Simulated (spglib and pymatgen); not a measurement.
```
CELL_PARAMETERS angstrom
      6.60732     0.00000     0.00000
      0.00000     4.04428     0.00000
      0.00000     0.00000     7.54252
ATOMIC_POSITIONS crystal
  Zr 0.01942 0.25000 0.18717
  Zr 0.98058 0.75000 0.81283
  Zr 0.48058 0.75000 0.68717
  Zr 0.51942 0.25000 0.31283
  Ge 0.77089 0.25000 0.61712
  Ge 0.22911 0.75000 0.38288
  Ge 0.72911 0.75000 0.11712
  Ge 0.27089 0.25000 0.88288
  Ir 0.15114 0.25000 0.56580
  Ir 0.84886 0.75000 0.43420
  Ir 0.34886 0.75000 0.06580
  Ir 0.65114 0.25000 0.93420
```

**Question.** Write the same structure as an XYZ file.

**Answer.** 
```xyz
12
Lattice="6.6073 0.0000 0.0000 0.0000 4.0443 0.0000 0.0000 0.0000 7.5425" Properties=species:S:1:pos:R:3 pbc="T T T"
Zr     0.1283     1.0111     1.4117
Zr     6.4790     3.0332     6.1308
Zr     3.1753     3.0332     5.1830
Zr     3.4320     1.0111     2.3595
Ge     5.0935     1.0111     4.6546
Ge     1.5138     3.0332     2.8879
Ge     4.8175     3.0332     0.8834
Ge     1.7899     1.0111     6.6591
Ir     0.9986     1.0111     4.2676
Ir     5.6087     3.0332     3.2750
Ir     2.3050     3.0332     0.4963
Ir     4.3023     1.0111     7.0462
```

The structure is the DFT-relaxed one (GGA, GGA+U or r2SCAN) of Materials Project entry mp-1095472. By spglib and pymatgen, symprec 0.01 Å.
